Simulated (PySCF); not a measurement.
Gas-phase reaction: 2 SiH3F + SiF4 → 3 SiHF2 + 3 H

Computed with PySCF and rigid-rotor harmonic-oscillator thermochemistry at 1 bar. † marks an energy on the PBE0/def2-TZVP geometry and frequencies; other levels use their own. CCSD(T) freezes the core. 6-31G* has spherical d functions here. Open shells (unrestricted): SiHF2 (multiplicity 2), H (multiplicity 2); the rest are closed-shell singlets. SiHF2: computed as isolated molecules; such fragments, hydroxides, amides, oligomers or adducts are transient or little studied in the gas. CCSD(T) isn't extrapolated to the basis-set limit; its ΔH°(298 K) is 1182.2 kJ in def2-SVP and 1212.4 kJ in def2-TZVPP. The harmonic model lacks anharmonicity and excited electronic states, which grow with temperature; levels with a mode under 35 cm⁻¹ are left out.

```csv
level,"ΔE electronic, kJ","ΔH°(298 K), kJ","ΔS°(298 K), J/K","ΔG°(600 K), kJ"
CCSD(T)/def2-SVP†,1239,1182,400,938
CCSD(T)/def2-TZVPP†,1269,1212,400,968
HF/6-31G*,1047,986,400,741
PBE0/def2-QZVP†,1200,1143,400,899
LDA/def2-TZVP†,1294,1237,400,993
```
ΔH° is lowest at HF/6-31G* and highest at LDA/def2-TZVP†. No reference value is set beside these.
